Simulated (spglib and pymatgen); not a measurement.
CeSiI: a form to analyse

A powder of CeSiI is trigonal.

Simulated powder pattern, Cu Kα, λ = 1.54184 Å (kinematic, ideal powder, no thermal factors, no anomalous dispersion; the 18 strongest lines at most, above 1 %, up to 2θ = 90°):

```
2θ (°)  I/Imax (%)
------  ----------
7.26            14
14.56           19
24.49          8.1
25.57           69
28.60           43
29.36          8.6
33.09          100
38.59           11
43.10           44
44.68           13
44.82           15
50.79           10
53.01          9.8
55.39           23
63.82           26
68.75          8.4
72.65           20
74.94          8.9
```

Q: What lattice and cell parameters give these lines?

A: Centring P, a = 4.198 Å, b = 4.198 Å, c = 12.168 Å, α = 90.00°, β = 90.00°, γ = 120.00°. Lines: 7.26° (0001), 14.56° (0002), 24.49° (1 0 -1 0), 25.57° (0 1 -1 1), 28.60° (0 1 -1 2)+(1 0 -1 2), 29.36° (0004), 33.09° (1 0 -1 3)+(0 1 -1 3), 38.59° (1 0 -1 4)+(0 1 -1 4), 43.10° (1 1 -2 0), 44.68° (0006), 44.82° (1 0 -1 5)+(0 1 -1 5), 50.79° (2 0 -2 1), 53.01° (1 1 -2 4), 55.39° (0 2 -2 3)+(2 0 -2 3), 63.82° (1 1 -2 6), 68.75° (1 2 -3 1), 72.65° (2 1 -3 3)+(1 2 -3 3), 74.94° (1 0 -1 9)+(0 1 -1 9). The structure behind the pattern has space group P-3m1 (No. 164); the lines alone need not fix it.

Coordinates from mp-29535 of the Materials Project (computed, not measured). (spglib and pymatgen; tolerance 0.01 Å.)
